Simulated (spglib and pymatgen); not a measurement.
The cell below is in an arbitrary setting: basis, origin, orientation and order of atoms are not standard.

```xyz
18
Lattice="7.3013 0.0000 6.2050 0.0000 0.0000 6.2050 0.0000 -7.3013 0.0000" Properties=species:S:1:pos:R:3 pbc="T T T"
Cs     2.0518    -6.9836     2.2315
Cs     5.7025    -3.3330     8.4365
F      1.0848    -2.3659     7.0262
F      6.6695    -6.0166     7.0262
F      3.0189    -4.3000     3.6417
F      3.0189    -4.3000     7.0262
F      4.7354    -0.6494     7.0262
F      6.6695    -6.0166     9.8468
F      5.7025    -3.3330     5.3340
F      1.0848    -2.3659     3.6417
F      2.0518    -6.9836     5.3340
F      4.7354    -0.6494     9.8468
K      3.3295    -2.0553     5.3340
K      0.7742    -4.6106     5.3340
K      6.9801    -0.9600    11.5390
K      4.4248    -5.7060     5.3340
Pd     2.0518    -3.3330     2.2315
Pd     5.7025    -6.9836     8.4365
```

Problem. Find the space group, the conventional cell and the occupied Wyckoff positions.

Solution. Tetragonal, point group 4/mmm, Pearson symbol tP18; the primitive cell holds 18 atoms. Sites, in one of the equivalent choices of origin:

Space group P4/mbm (No. 127); a = b = 7.301 Å, c = 6.205 Å, α = β = γ = 90.00°

```csv
atom,site,symmetry,x,y,z
K,4h,m.2m,0.3250,0.1750,0.5000
Cs,2a,4/m..,0.0000,0.0000,0.0000
Pd,2d,m.mm,0.0000,0.5000,0.0000
F,8k,..m,0.1324,0.3676,0.2273
F,2b,4/m..,0.5000,0.5000,0.5000
```

The structure is the DFT-relaxed one (GGA, GGA+U or r2SCAN) of Materials Project entry mp-8959. (spglib and pymatgen; tolerance 0.01 Å.)
